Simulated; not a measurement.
# Lattice dynamics of CsBaSi (built on the sites of a database entry of BaLiSi), part 3 of 3

Task: relax CsBaSi (built on the sites of a database entry of BaLiSi), then find its harmonic phonons.

DFT PBEsol, scalar-relativistic, plane waves, PAW.

So far. Step 4 (Tight relaxation): The forces vanish by symmetry and the pressure is 0.001 GPa, within the tolerances set. The cell now holds 35.14 Å³/atom. Step 5 (Modes at Γ): Before it was imposed, the acoustic sum rule was missed by 1.3e-5 eV/Å². Small misses are needed for a sound result but don't prove that mesh and cutoff are converged. The lowest optical mode is imaginary, 77.6i cm⁻¹, so the energy falls along it. The relaxed cell has a = 5.815, c = 3.600 Å (conventional setting).

The structure was built from a prototype and need not be the compound's stable phase.

### Step 6. Response at finite wavevector

Stability and thermal properties need the whole zone. Linear response on a 2×2×2 q mesh gives force constants as far as a supercell of that size would.

Input file input.yaml:

```yaml
crystal:
  lattice:
    - [5.8150227691, 0.0, 0.0]
    - [-2.9075113846, 5.0359574416, 0.0]
    - [0.0, 0.0, 3.5997333698]
  atoms:
    - { symbol: Ba, position: [0.6666666667, 0.3333333333, 0.0] }
    - { symbol: Cs, position: [0.0, 0.0, 0.5] }
    - { symbol: Si, position: [0.3333333333, 0.6666666667, 0.5] }
kpoints:
  mp_grid: { grid: [10, 10, 10] }
hamiltonian:
  xc: pbesol
scf:
  occupations: { method: methfessel_paxton, width: 0.15 }
output:
  eigenvalues: true
phonons:
  method: dfpt
  qmesh: [2, 2, 2]
  temperatures: { t_max: 1000, t_step: 50 }
  qpath:
    path:
      - [[0.0, 0.0, 0.0], [0.5, 0.0, 0.0], [0.33333333, 0.33333333, 0.0], [0.0, 0.0, 0.0], [0.0, 0.0, 0.5], [0.5, 0.0, 0.5], [0.33333333, 0.33333333, 0.5], [0.0, 0.0, 0.5]]
      - [[0.5, 0.0, 0.5], [0.5, 0.0, 0.0]]
      - [[0.33333333, 0.33333333, 0.5], [0.33333333, 0.33333333, 0.0]]
    npoints: 10
```

Command:

```
$ dft run input.yaml --threads 8 --pin off --max-ram 14336MiB --backend cpu --events-out ev --progress --plain --runs-dir out
```

Numbers of over 12 decimals in the logs are rounded to 6 here.

What it wrote:

```text
[...]
Crystal: 3 atoms, lattice volume = 105.415 Å³
Basis set: ecut = 420 eV, 2077 PW (Γ), exchange–correlation on 80×80×50 points (8 copies of the dense FFT grid, shifted against one another)
Bands: 16, of which v1, the nominal top of the filled ones, is band 12 counted from 1 (11 counted from 0)
Symmetry: 12 space group operations
k-points: 84 of 1000 (time reversal used)
[...]
SCF iter   1: F=—  HF=-12068.969860 eV  |F-HF|=—  |Δ(HF+E_count)|=         —  Δρ=4.22e-3  dr2=7.02e-2  ethr=1.77e-3  ⟨swp⟩=8.9  Hψ=8361  notcnv=0
[...]
SCF iter   9: F=-12068.955013 eV  HF=-12068.955013 eV  |F-HF|=1.82e-12  |Δ(HF+E_count)|=  4.55e-11  S|Δr|=    0.00e0  Δρ=4.32e-8  dr2=4.41e-12  ethr=1.00e-12  ⟨swp⟩=5.1  Hψ=7198  notcnv=0
SCF 1 converged in 9 iterations: F = -12068.955013 eV  dr2 = 4.41e-12
[...]
phonons: the bands overlap, so this run is a metal and interpolates without the dipole-dipole term. If the crystal is really an insulator or semiconductor, its LO-TO splitting is missing
NSCF: frozen V_eff on 84 k-points
[...]
DFPT response loops at q = (0, 0, 0) (fractional): preconditioner auto → Kerker (q_TF=auto, 2.117 Å⁻¹) (partly filled bands, converged f_vac=0.000); β = 1.00, the filter's whole step (`scf.mixing.beta` (0.50) is not read by the response loops under this deck's `scf.mixing.preconditioner`; to damp them name `kerker` or `kerker_dos`, under which they read `scf.mixing.beta`, and type it under 1.00, their step now; both keys bind the ground state too); Broyden in place of MSR1
[...]
SCF converged after 9 iterations
[...]
Free energy (F): -12068.955013 eV
[...]
Internal energy: -12068.958425 eV  (E = F + TS)
E sigma→0 (E₀):  -12068.955866 eV
Entropy (-TS):   0.003412 eV (1.137 meV/atom)
Fermi energy:    8.293729 eV
[...]
--- Band table (eV; the first three rows and the last of 84) ---
  k-point 0: bands = [... 8 lower, 1.2178, 7.0341, 7.0341, 7.8401, 8.9109, 11.2188, 11.2188, 11.3187]
  k-point 1: bands = [... 8 lower, 1.3237, 7.0355, 7.0355, 8.2150, 9.1950, 10.7860, 10.8910, 10.8910]
  k-point 2: bands = [... 8 lower, 1.6082, 7.0268, 7.0268, 8.5894, 9.5955, 10.1305, 10.1305, 10.8001]
  k-point 83: bands = [... 8 lower, 2.9300, 6.2670, 6.9039, 8.3383, 9.1411, 9.5559, 10.0661, 11.2680]
--- Phonons (Γ-DFPT): 6 representative perturbations + reference (Σ response iterations 18) ---
  ASR residual: 1.254e-5 → 0.000e0 eV/Å²; symmetrization residual: 1.307e-6 eV/Å²
  ASR residual per site (eV/Å²): 8.04e-6 1.25e-5 9.85e-6
  Γ frequencies (cm⁻¹): -77.58 0.00 0.00 0.00 55.21 79.03 79.03 177.06 177.06
--- Phonons (arbitrary-q DFPT): 4 irreducible q on the 2×2×2 mesh ---
  q = [0.0000, 0.0000, 0.0000] (star 1, of the zone-centre solve; hermiticity 7.20e-7, symmetrization 6.76e-11): -77.58 -0.00 -0.00 0.00 55.21 79.03 79.03 177.06 177.06
  q = [0.0000, 0.0000, -0.5000] (star 1, 6 solved perturbations in 810 linear systems a pass and spin channel, the states on 186 of 1000 k-point pairs; hermiticity 1.45e-6, symmetrization 7.74e-10): -180.65 9.30 9.30 57.19 57.19 78.92 79.38 177.16 177.16
  q = [0.0000, -0.5000, 0.0000] (star 3, 9 solved perturbations on 186 of 1000 k-point pairs; hermiticity 2.81e-6, symmetrization 1.14e-6): -68.88 -23.18 22.31 36.21 50.87 68.25 82.15 176.35 185.92
[...]
sum rule: each row above includes the acoustic sum rule's correction from the zone centre's row sums; it moved no ω² by more than (0.31 cm⁻¹)²
  mesh force constants: q→R imaginary residual 3.46e-17; ASR residual 1.254e-5 → 0.000e0 eV/Å²; symmetrization residual 1.776e-15 eV/Å²
  interpolated dispersion: 93 rows × 9 modes
  density of states and harmonic sums: on the 12×12×18 q-mesh, interpolated from the force constants of a 2×2×2 supercell (no non-analytic term)
  largest difference from the sums on the solved wave vectors: F 1.55e-1 eV, S 1.97e-4 and C_V 4.21e-5 eV/K
  zero-point energy: 0.040010 eV/cell   skipped modes (ω ≤ 0): 312, of them read as no rigid motion or as one in doubt: 309 (1.641e0 modes/cell left out, lowest -187.90 cm⁻¹)   left out of the sums: 1.82e-1 of the cell's modes: C_V's classical limit lies that fraction below 3 k_B per atom; for a crystal, a wire or a layer, F and S can be off by more, and a phonons.interpolated_qmesh denser along its periods is the remedy for the sampling
```

Run time: 1.8 min. Hardware: 8 threads of Arm Neoverse V2, shared host; peak memory 1.3 GiB.

This step gave:

```yaml
sum_rule_residual_before_enforcement: 1.25e-5 eV/Å²
lowest_frequency_on_the_path: -187.9 cm⁻¹
highest_frequency_on_the_path_or_at_a_solved_wavevector: 186.3 cm⁻¹
lowest_mode_on_the_q_mesh_acoustic_modes_at_gamma_apart: -187.1 cm⁻¹
```

Frequencies (cm⁻¹) solved at each irreducible wavevector; negative means imaginary. Frequencies by wavevector, by row:

```csv
q in reciprocal lattice units,star,mode 1,mode 2,mode 3,mode 4,mode 5,mode 6,mode 7,mode 8,mode 9
0 0 0,1,-77.6,0,0,0,55.2,79,79,177.1,177.1
0 0 -0.5,1,-180.7,9.3,9.3,57.2,57.2,78.9,79.4,177.2,177.2
0 -0.5 0,3,-68.9,-23.2,22.3,36.2,50.9,68.2,82.2,176.3,185.9
0 -0.5 -0.5,3,-187.1,-4.4,42.8,51.5,58.6,82.9,85.3,175.4,177.6
```

Interpolated from a 2×2×2 q mesh, rough between the solved points. The phonon branches at the labelled points (cm⁻¹):

```csv
point,branch 1,branch 2,branch 3,branch 4,branch 5,branch 6,branch 7,branch 8,branch 9
Γ,-78,0,0,0,55,79,79,177,177
halfway,-74,-4,7,38,45,76,80,177,181
M,-69,-23,22,36,51,68,82,176,186
halfway,-66,-32,30,36,51,61,90,175,186
K,-61,-41,37,39,48,57,94,173,186
halfway,-73,-6,9,42,43,72,84,176,183
Γ,-78,0,0,0,55,79,79,177,177
halfway,-133,4,4,49,61,69,69,177,177
A,-181,9,9,57,57,79,79,177,177
halfway,-184,6,42,50,54,81,83,176,177
L,-187,-4,43,52,59,83,85,175,178
halfway,-188,-18,43,50,66,83,84,170,182
H,-188,-23,43,49,74,82,83,167,184
halfway,-185,-11,49,50,53,82,83,174,179
A,-181,9,9,57,57,79,79,177,177
jump to L,-187,-4,43,52,59,83,85,175,178
halfway,-139,15,37,56,60,61,77,177,181
M,-69,-23,22,36,51,68,82,176,186
jump to H,-188,-23,43,49,74,82,83,167,184
halfway,-140,28,38,42,61,65,86,170,185
K,-61,-41,37,39,48,57,94,173,186
```

The phonon branches as a text plot (rows in cm⁻¹):

```
    179 |********************************************************
    163 |                               ****             ****
    147 |
    132 |
    116 |
    101 |        **                                            **
     85 |********  ********     *******************************
     69 |  *****    ***    *****        ****       * ********
     54 |*** ******** ******** ****************************  ****
     38 |  ***********             * *******  *  ****  **********
     23 | *  ****   * **   *      *            *    *****   **
      7 |****        ****************         *** **  *    *
     -9 |****       *****            ***    **   *            *
    -24 |    ****                       ****           ****    *
    -40 |        ***                                            *
    -55 |        **
    -71 |********  ******                               *       *
    -87 |                **                            *       *
   -102 |                  *                          *       *
   -118 |                                            *       *
   -133 |                   *                       *
   -149 |                    *                              *
   -165 |                     *                    *       *
   -180 |                      ********************      **
         Γ    M   K     Γ       A     L   H    A|L     M|H      K
```

Tetrahedra on a 12×12×18 mesh, mean over bins of 5 cm-1. Interpolated from a 2×2×2 q mesh, rough between the solved points. Table of phonon density of states by wavenumber; read off at these points:

wavenumber (cm⁻¹), phonon density of states (1/cm⁻¹/cell) and a bar:
```
     -188      0.010 ##
     -172      0.010 ##
     -162      0.008 #
     -148      0.006 #
     -138      0.006 #
     -122      0.005 #
     -108      0.005 #
      -98      0.006 #
      -82      0.009 #
      -72      0.013 ##
      -58      0.000 
      -48      0.000 
      -32      0.003 #
      -18      0.014 ##
       -8      0.053 ########
        8      0.031 #####
       18      0.031 #####
       32      0.028 ####
       42      0.096 ###############
       48      0.079 #############
       52      0.107 #################
       58      0.078 ############
       72      0.064 ##########
       82      0.111 ##################
       98      0.000 
      108      0.000 
      122      0.000 
      138      0.000 
      148      0.000 
      162      0.000 
      172      0.076 ############
      178      0.188 ##############################
      188      0.021 ###
```

The partial phonon density of states has structure finer than the step of the table below, so its rows give means over 20 cm⁻¹, whole bins alone (the curve runs from -197 to 202 cm⁻¹). Peaks (cm⁻¹: height): Ba 51.4: 0.0724, 79.0: 0.0461; Cs -6.3: 0.0268, 28.8: 0.0226, 79.0: 0.0613, 176.8: 0.0218; Si -179.3: 0.0185, -94.1: 0.0169, 176.8: 0.137.

Phonopy on the run's constants, 11x11x15 mesh, Gaussian sigma 2.8 cm-1. Interpolated from a 2×2×2 q mesh, rough between the solved points. Partial phonon density of states against wavenumber; means over each step; values in 1/cm⁻¹/cell:

```csv
wavenumber (cm⁻¹),Ba,Cs,Si
-180,5.0e-6,0,0.0129
-160,5.0e-6,2.5e-6,0.00685
-140,1.0e-5,1.4e-5,0.00642
-120,2.4e-5,7.0e-5,0.00658
-100,5.7e-5,3.0e-4,0.00581
-80,1.7e-4,0.00180,0.00669
-60,9.6e-6,3.9e-4,0.00146
-40,8.4e-6,0.00150,1.6e-4
-20,0.00118,0.0124,0.00222
0,0.00575,0.0185,0.00388
20,0.00799,0.0178,0.00274
40,0.0447,0.0188,0.00192
60,0.0565,0.0252,0.00237
80,0.0325,0.0394,0.00184
100,7.0e-4,0.00176,3.8e-5
120,0,0,0
140,0,0,0
160,7.7e-6,3.5e-4,0.00564
180,2.4e-4,0.0116,0.0812
```

Symmetry leaves 4 wavevectors to solve. The lowest mode among them, the acoustic zeros apart, lies at q = (0, -0.5, -0.5) and is imaginary, 187.1i cm⁻¹, so the energy falls along it.

### Step 7. Another isotope, element Ba, natural mass 137.327 amu

An isotope changes the mass and not the force constants, so no new electronic calculation is needed; the shifts show which modes move this element.

The same force constants with the mass of Ba changed from 137.327 to 133.905 u (phonopy, no LO-TO term). Both lists are sorted by frequency; levels can cross, so a row need not hold one and the same mode. Modes under 3 cm⁻¹ are left out. Isotope shifts, by row:

```csv
q,rank,natural mass (cm⁻¹),changed mass (cm⁻¹)
0 0 0,1,-77.58,-77.65
0 0 0,5,55.21,55.53
0 0 0,6,79.03,79.58
0 0 0,7,79.03,79.58
0 0 0,8,177.1,177.1
0 0 0,9,177.1,177.1
0 0 -0.5,1,-180.7,-180.7
0 0 -0.5,2,9.3,9.3
0 0 -0.5,3,9.3,9.3
0 0 -0.5,4,57.19,57.92
0 0 -0.5,5,57.19,57.92
0 0 -0.5,6,78.92,78.92
0 0 -0.5,7,79.38,80.39
0 0 -0.5,8,177.2,177.2
0 0 -0.5,9,177.2,177.2
0 -0.5 0,1,-68.88,-68.88
0 -0.5 0,2,-23.18,-23.18
0 -0.5 0,3,22.31,22.4
0 -0.5 0,4,36.21,36.66
0 -0.5 0,5,50.87,51.45
0 -0.5 0,6,68.25,68.83
0 -0.5 0,7,82.15,82.25
0 -0.5 0,8,176.3,176.4
0 -0.5 0,9,185.9,185.9
0 -0.5 -0.5,1,-187.1,-187.1
0 -0.5 -0.5,2,-4.42,-4.42
0 -0.5 -0.5,3,42.84,43.33
0 -0.5 -0.5,4,51.5,52.16
0 -0.5 -0.5,5,58.62,58.74
0 -0.5 -0.5,6,82.87,82.98
0 -0.5 -0.5,7,85.29,86.19
0 -0.5 -0.5,8,175.4,175.4
0 -0.5 -0.5,9,177.6,177.6
```

A mode of this element alone would shift by +1.27 %. The highest zone-centre frequency without the field goes from 177.1 to 177.1 cm⁻¹ (+0.0 %).

### Step 8. Isotope substitution, element Si, natural mass 28.085 amu

The same for Si, from 28.09 to 29.97 u.

A mode of this element alone would shift by -3.20 %. The highest zone-centre frequency without the field goes from 177.1 to 172.3 cm⁻¹ (-2.7 %).

### Step 9. Outcome

* space group after relaxation (within 0.01 Å): P-6m2
* volume per atom: 35.1 Å³
* electronic character: no gap on this mesh
* highest optical mode at the zone centre (no LO-TO term): 177 cm⁻¹
* lowest optical zone-centre mode: -77.6 cm⁻¹
* lowest mode on the q mesh (acoustic modes at Γ apart): -187 cm⁻¹
* highest frequency on the path or at a solved wavevector: 186 cm⁻¹
* imaginary modes on the 2×2×2 q mesh: yes

Modes are clearly imaginary (beyond 10i cm⁻¹) at 4 of the 4 irreducible wavevectors, most at q = (0, -0.5, -0.5) (187.1i cm⁻¹), so this structure is not a minimum of the energy. The optical modes at Γ span -78 to 177 cm⁻¹ (negative means imaginary). The highest mode in this list at Γ, 177.1 cm⁻¹, is mostly motion of Si (84 % of the kinetic energy). The q mesh stands for a supercell only 7.2 Å across, so branches between the solved wavevectors are rough. With no gap, or one that is small against the smearing, the frequencies hang on the k mesh and the smearing, most of all near Kohn anomalies. The phonon runs are without spin polarisation, although the cell has an odd electron count. Spin-orbit coupling is left out, which can matter for the heavy elements here. The starting cell was built on a prototype and not taken from a measurement, so the phase need not exist. These are harmonic frequencies at zero temperature: anharmonic shifts, linewidths and thermal expansion are left out.

[Logs are printed without paths, hosts, clocks, repeated set-up lines and the standing remarks that a program may print on its own settings, such as how far it seeks lower states.]

[Hosts, paths, dates, database ids (printed as entryN), source tags and the programs' standing remarks are cut or masked in the printed files.]
